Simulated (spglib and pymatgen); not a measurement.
Film: Nd4Se3O4, Amm2 (No. 38), a = 8.4663 Å, b = 4.0169 Å, c = 12.9571 Å, α = β = γ = 90.00°.

Substrate: Al2O3, R-3c, hexagonal axes (No. 167), a = b = 4.8050 Å, c = 13.1162 Å, α = β = 90.00°, γ = 120.00°; face (110).

### Question
Find a small coincidence cell for low-index faces of Nd4Se3O4 on Al2O3 (110), and its misfit.

### Answer
Several could match; the one computed here: lattice matching after Zur and McGill, cells up to 250 Å², about 3 % in length and 1 % in angle, strain as put on the film; geometry alone, chemistry at the interface ignored.

| film face | film meshes | substrate meshes | area (Å²) | side 1 (Å) | side 2 (Å) | angle (°) | strain 1 (%) | strain 2 (%) |
|---|---|---|---|---|---|---|---|---|
| (100) | none | – | – | – | – | – | – | – |
| (010) | 1 | 3 | 109.2 | 8.32 | 13.12 | 90.0 | -1.7 | +1.2 |
| (001) | none | – | – | – | – | – | – | – |
| (110) | none | – | – | – | – | – | – | – |

Al2O3: Structure: Materials Project mp-1143, relaxed with DFT.

The structure is the DFT-relaxed one (GGA, GGA+U or r2SCAN) of Materials Project entry mp-553278. By spglib and pymatgen, symprec 0.01 Å.
